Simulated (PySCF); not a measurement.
Gas-phase reaction: 3 SiOF₂ → Si₃O₃ + 3 F₂

Computed with PySCF (xtb for GFN2) and rigid-rotor harmonic-oscillator thermochemistry at 1 bar. † marks an energy on the PBE0/def2-TZVP geometry and frequencies; other levels use their own. MP2 freezes the core. 6-31G* has spherical d functions here. All species are closed-shell singlets. B3LYP is the form with VWN-RPA correlation. SiOF₂, Si₃O₃: computed as isolated molecules; such fragments, hydroxides, amides, oligomers or adducts are transient or little studied in the gas. MP2 isn't extrapolated to the basis-set limit; its ΔH°(298 K) is 1910.0 kJ in def2-SVP and 2066.6 kJ in def2-TZVPP. The harmonic model lacks anharmonicity and excited electronic states, which grow with temperature; levels with a mode under 35 cm⁻¹ are left out. Soft modes under 120 cm⁻¹ make the harmonic entropy rough for Si₃O₃.

```json
[
 {"level": "B3LYP/6-31G*", "ΔE electronic, kJ": "1791", "ΔH°(298 K), kJ": "1777", "ΔS°(298 K), J/K": "104", "ΔG°(800 K), kJ": "1691"},
 {"level": "GFN2-xTB", "ΔE electronic, kJ": "1918", "ΔH°(298 K), kJ": "1897", "ΔS°(298 K), J/K": "98", "ΔG°(800 K), kJ": "1814"},
 {"level": "HF/6-31G*", "ΔE electronic, kJ": "1938", "ΔH°(298 K), kJ": "1924", "ΔS°(298 K), J/K": "102", "ΔG°(800 K), kJ": "1840"},
 {"level": "HF/def2-TZVP†", "ΔE electronic, kJ": "2044", "ΔH°(298 K), kJ": "2031", "ΔS°(298 K), J/K": "105", "ΔG°(800 K), kJ": "1944"},
 {"level": "MP2/def2-SVP†", "ΔE electronic, kJ": "1923", "ΔH°(298 K), kJ": "1910", "ΔS°(298 K), J/K": "105", "ΔG°(800 K), kJ": "1823"},
 {"level": "MP2/def2-TZVPP†", "ΔE electronic, kJ": "2079", "ΔH°(298 K), kJ": "2067", "ΔS°(298 K), J/K": "105", "ΔG°(800 K), kJ": "1980"},
 {"level": "PBE/def2-SVP", "ΔE electronic, kJ": "1710", "ΔH°(298 K), kJ": "1697", "ΔS°(298 K), J/K": "103", "ΔG°(800 K), kJ": "1612"},
 {"level": "PBE/def2-TZVP†", "ΔE electronic, kJ": "1838", "ΔH°(298 K), kJ": "1825", "ΔS°(298 K), J/K": "105", "ΔG°(800 K), kJ": "1739"},
 {"level": "PBE0/def2-SVP†", "ΔE electronic, kJ": "1758", "ΔH°(298 K), kJ": "1746", "ΔS°(298 K), J/K": "105", "ΔG°(800 K), kJ": "1659"}
]
```
ΔH° is lowest at PBE/def2-SVP and highest at MP2/def2-TZVPP†. No reference value is set beside these.
